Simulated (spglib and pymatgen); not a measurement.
This cell was written in a non-standard basis with a shifted origin.

```
Dy3Co11B4
1.0
    2.03234     3.51276    -2.96296
  -10.56173    -2.47501    -1.65716
  -10.71331     2.35836    -0.29166
B Co Dy
4 11 3
Cartesian
 -6.89159   3.29167  -1.60974
-10.70892  -1.96051  -1.93337
 -6.11299   1.24034  -3.50771
 -9.45518   3.60358  -2.99837
-18.42167   2.36363  -4.22744
 -5.24674   2.11323  -1.87859
-15.88426   2.05491  -2.85300
-19.43784   0.60725  -2.74596
-12.42969   1.63460  -0.98176
 -3.13009   0.87742  -1.89196
-11.41352   3.39098  -2.46324
-12.35390  -0.78209  -1.66451
-14.47042   0.45374  -1.65116
-14.86809   3.81129  -4.33448
 -7.78415   2.42195  -3.25303
-13.06501   1.18445  -4.08161
-10.15103   0.82991  -2.50319
 -7.44960   0.50124  -1.03990
```

Reduce this cell to its standard setting and name the space group.

Hexagonal, point group 6/mmm, Pearson symbol hP18; the primitive cell holds 18 atoms. Sites, in one of the equivalent choices of origin:

Space group P6/mmm (No. 191); a = 5.0248 Å, b = 5.0248 Å, c = 9.7557 Å, α = 90.00°, β = 90.00°, γ = 120.00°

```tsv
atom	site	symmetry	x	y	z
Dy	2e	6mm	0.0000	0.0000	0.3416
Dy	1a	6/mmm	0.0000	0.0000	0.0000
Co	3g	mmm	0.5000	0.5000	0.5000
Co	6i	2mm	0.5000	0.5000	0.2025
Co	2c	-6m2	0.3333	0.6667	0.0000
B	4h	3m.	0.3333	0.6667	0.3497
```

The structure is the DFT-relaxed one (GGA, GGA+U or r2SCAN) of Materials Project entry mp-30907. Analysis: spglib and pymatgen, 0.01 Å.
